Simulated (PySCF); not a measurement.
Gas-phase reaction: 2 Sb(CH3)3 ⇌ Sb2 + C4H10 (isobutane) + 2 CH4

Energies from PySCF, thermal terms from the rigid-rotor harmonic-oscillator model, ideal gas at 1 bar. † marks an energy on the PBE0/def2-TZVP geometry and frequencies. CCSD(T) freezes the core. All species are closed-shell singlets. B3LYP is the form with VWN-RPA correlation. Sb: scalar-relativistic def2 core potential, no spin-orbit coupling. CCSD(T) isn't extrapolated to the basis-set limit. The harmonic model lacks anharmonicity and excited electronic states, which grow with temperature; levels with a mode under 35 cm⁻¹ are left out. Internal rotation in C4H10 (isobutane) is treated as a harmonic vibration of one conformer, which makes the entropy rough. Soft modes under 120 cm⁻¹ make the harmonic entropy rough for Sb(CH3)3.

ΔH° and ΔS° at 298 K: B3LYP/def2-TZVP† -110 kJ, 206 J/K; CCSD(T)/def2-SVP† -188 kJ, 206 J/K; HF/def2-TZVP† -110 kJ, 206 J/K; M06-2X/def2-TZVP† -31 kJ, 206 J/K.

Task: With the heat capacities included, give log10 K (1 bar) at 500, 800, 1000, 1200, 2500 K from B3LYP/def2-TZVP†, CCSD(T)/def2-SVP†, HF/def2-TZVP†, M06-2X/def2-TZVP†.

Result: 
```
T (K)  B3LYP/def2-TZVP†  CCSD(T)/def2-SVP†  HF/def2-TZVP†  M06-2X/def2-TZVP†
-----  ----------------  -----------------  -------------  -----------------
500                22.0               30.1           22.0               13.7
800                17.1               22.2           17.1               11.9
1000               15.3               19.4           15.3               11.2
1200               14.0               17.4           14.1               10.6
2500               10.3               11.9           10.3                8.6
```
